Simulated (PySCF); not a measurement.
Gas-phase reaction: PH₃ + Si(NH₂)₄ → H₃SiPH₂ + 6 H + 2 N₂

Energies from PySCF (xtb for GFN2), thermal terms from the rigid-rotor harmonic-oscillator model, ideal gas at 1 bar. † marks an energy on the PBE0/def2-TZVP geometry and frequencies; other levels use their own. MP2 freezes the core. Open shells (unrestricted): H (multiplicity 2); the rest are closed-shell singlets. GFN2 has no spin-polarisation term. Si(NH₂)₄: computed as isolated molecules; such fragments, hydroxides, amides, oligomers or adducts are transient or little studied in the gas. MP2 isn't extrapolated to the basis-set limit.

GFN2-xTB gives ΔH°(298 K) = 2188 kJ.

Q: What do MP2/def2-TZVPP†, r2SCAN/def2-TZVP†, PBE0/def2-TZVP give?

A: MP2/def2-TZVPP†: 1622 kJ; r2SCAN/def2-TZVP†: 1706 kJ; PBE0/def2-TZVP: 1678 kJ. For scale, ΔH°(298 K) is 2188 kJ at this level, 1698 kJ at ωB97M-V/def2-TZVP†, and runs from 1204 to 2188 kJ over the 18 levels computed († marks an energy on the PBE0/def2-TZVP geometry).
